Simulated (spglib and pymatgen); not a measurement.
## Ba3HoIrRuO9: one structure

A powder of Ba$_{3}$HoIrRuO$_{9}$ is hexagonal.

Simulated powder pattern, Cu Kα, λ = 1.54184 Å (kinematic, ideal powder, no thermal factors, no anomalous dispersion; the 18 strongest lines at most, above 1 %, up to 2θ = 90°):

| 2θ (°) | I/Imax (%) |
|---|---|
| 18.26 | 15 |
| 25.12 | 18 |
| 29.91 | 63 |
| 30.06 | 100 |
| 35.21 | 14 |
| 39.56 | 13 |
| 42.92 | 35 |
| 46.80 | 13 |
| 46.96 | 8.7 |
| 53.29 | 25 |
| 53.39 | 20 |
| 56.64 | 10.0 |
| 56.77 | 8.0 |
| 62.49 | 18 |
| 65.45 | 10 |
| 70.81 | 11 |
| 85.98 | 9.0 |
| 86.66 | 11 |

Task: Assign Miller indices and find the cell.

Result: Centring P, a = 5.945 Å, b = 5.945 Å, c = 14.669 Å, α = 90.00°, β = 90.00°, γ = 120.00°. Lines: 18.26° (1 0 -1 1), 25.12° (1 0 -1 3), 29.91° (1 0 -1 4), 30.06° (1 1 -2 0), 35.21° (1 0 -1 5), 39.56° (2 0 -2 3), 42.92° (2 0 -2 4), 46.80° (1 0 -1 7), 46.96° (2 0 -2 5), 53.29° (2 1 -3 4), 53.39° (3 0 -3 0), 56.64° (2 0 -2 7), 56.77° (2 1 -3 5), 62.49° (2 2 -4 0), 65.45° (2 1 -3 7), 70.81° (3 1 -4 4), 85.98° (1 1 -2 12), 86.66° (4 1 -5 0). The structure behind the pattern has space group P6₃mc (No. 186); the lines alone need not fix it.

The structure is the DFT-relaxed one (GGA, GGA+U or r2SCAN) of Materials Project entry mp-1228398. (spglib and pymatgen; tolerance 0.01 Å.)
